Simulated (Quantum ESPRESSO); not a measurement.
```
CELL_PARAMETERS angstrom
      0.00000     4.73086     4.73086
      4.73086     0.00000     4.73086
      4.73086     4.73086     0.00000
ATOMIC_POSITIONS crystal
  K  0.75000 0.75000 0.75000
  K  0.25000 0.25000 0.25000
  Tl 0.00000 0.00000 0.00000
  In 0.50000 0.50000 0.50000
  F  0.72258 0.27742 0.27742
  F  0.27742 0.72258 0.72258
  F  0.27742 0.72258 0.27742
  F  0.72258 0.27742 0.72258
  F  0.27742 0.27742 0.72258
  F  0.72258 0.72258 0.27742
```
The geometry is a computed Materials Project entry, not a measured one. It is K2TlInF6 in Fm-3m; whether this form has been observed was not checked. Stability against distortions was not tested.

A lattice sum over point charges, one formal value an element (K +1, Tl +1, In +3, F -1), with no Sternheimer factor, costs far less than a self-consistent run. Taken along the main axis of each site's self-consistent tensor, it gives:

```json
[
 {"site": "F (atoms 5, 6, 7, 8, 9, 10)", "V along that axis, point charges (a.u.)": "0.081"}
]
```

How do the values of the PAW reconstruction of the field gradient on a scalar-relativistic PBE ground state (a modified build of Quantum ESPRESSO, JTH datasets) compare?


```tsv
site	Vzz, PAW (a.u.)	PAW over point charges
F	0.811	10
```
  Cores are frozen. Against all-electron runs on small test molecules, this scheme's |Vzz| missed by −6 to +4 % (−29 % in KF) on F.
